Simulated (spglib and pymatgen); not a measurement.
Er$_{2}$Mn$_{2}$O$_{7}$ structure problem

This cell was written in a non-standard basis with a shifted origin.

```yaml
crystal:
  lattice:
    - [4.91557, 4.91557, 0.00000]
    - [4.91557, 0.00000, 4.91557]
    - [4.91557, 0.00000, -4.91557]
  atoms:
    - { symbol: Er, position: [0.16062, 0.85790, 0.11818] }
    - { symbol: Er, position: [0.16062, 0.35790, 0.11818] }
    - { symbol: Er, position: [0.66062, 0.35790, 0.61818] }
    - { symbol: Er, position: [0.66062, 0.35790, 0.11818] }
    - { symbol: Mn, position: [0.66062, 0.85790, 0.11818] }
    - { symbol: Mn, position: [0.66062, 0.85790, 0.61818] }
    - { symbol: Mn, position: [0.16062, 0.85790, 0.61818] }
    - { symbol: Mn, position: [0.16062, 0.35790, 0.61818] }
    - { symbol: O, position: [0.31928, 0.52857, 0.53885] }
    - { symbol: O, position: [0.41062, 0.48290, 0.99318] }
    - { symbol: O, position: [0.41062, 0.77857, 0.69751] }
    - { symbol: O, position: [0.91062, 0.23290, 0.24318] }
    - { symbol: O, position: [0.91062, 0.52857, 0.53885] }
    - { symbol: O, position: [0.91062, 0.52857, 0.94751] }
    - { symbol: O, position: [0.00196, 0.18723, 0.69751] }
    - { symbol: O, position: [0.41062, 0.18723, 0.28885] }
    - { symbol: O, position: [0.41062, 0.77857, 0.28885] }
    - { symbol: O, position: [0.50196, 0.93723, 0.94751] }
    - { symbol: O, position: [0.91062, 0.93723, 0.53885] }
    - { symbol: O, position: [0.81928, 0.77857, 0.28885] }
    - { symbol: O, position: [0.91062, 0.93723, 0.94751] }
    - { symbol: O, position: [0.41062, 0.18723, 0.69751] }
```

Problem. Find the space group, the conventional cell and the occupied Wyckoff positions.

Solution. Cubic, point group m-3m, Pearson symbol cF88; the primitive cell holds 22 atoms. Sites, in one of the equivalent choices of origin:

Space group Fd-3m, origin choice 1 (No. 227); a = b = c = 9.8311 Å, α = β = γ = 90.00°

```tsv
atom	site	symmetry	x	y	z
Er	16d	.-3m	0.6250	0.6250	0.6250
Mn	16c	.-3m	0.1250	0.1250	0.1250
O	48f	2.mm	0.0000	0.0000	0.2043
O	8b	-43m	0.5000	0.5000	0.5000
```

Coordinates from mp-19256 of the Materials Project (computed, not measured). By spglib and pymatgen, symprec 0.01 Å.
